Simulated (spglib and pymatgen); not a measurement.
Simulated powder pattern, Fe Kα, λ = 1.93735 Å (kinematic, ideal powder, no thermal factors, no anomalous dispersion; the 14 strongest lines at most, above 1 %, up to 2θ = 90°):

```tsv
2θ (°)	I/Imax (%)
19.70	40
22.78	9.0
32.44	14
38.24	10
40.01	100
46.53	89
52.42	2.7
57.87	5.2
61.75	8.3
67.92	52
71.50	6.2
81.85	31
86.34	18
89.70	4.8
```

Pick the candidate that matches the pattern.
A. K2TiCl6, Fm-3m (No. 225), a = b = c = 9.8090 Å, α = β = γ = 90.00°
B. K2PdCl4, P4/mmm (No. 123), a = b = 7.0576 Å, c = 4.0964 Å, α = β = γ = 90.00°
C. TiClO, Pmmn, origin choice 1 (No. 59), a = 3.2689 Å, b = 3.9745 Å, c = 8.2096 Å, α = β = γ = 90.00°
D. K2SnCl6, Fm-3m (No. 225), a = b = c = 10.0227 Å, α = β = γ = 90.00°

A, K2TiCl6, Fm-3m (No. 225), a = b = c = 9.8090 Å, α = β = γ = 90.00°

Other candidates: K2PdCl4, DFT-relaxed, Materials Project mp-22956; TiClO, DFT-relaxed, Materials Project mp-22992; K2SnCl6, DFT-relaxed, Materials Project mp-23499.

Coordinates from mp-27839 of the Materials Project (computed, not measured). Analysis: spglib and pymatgen, 0.01 Å.
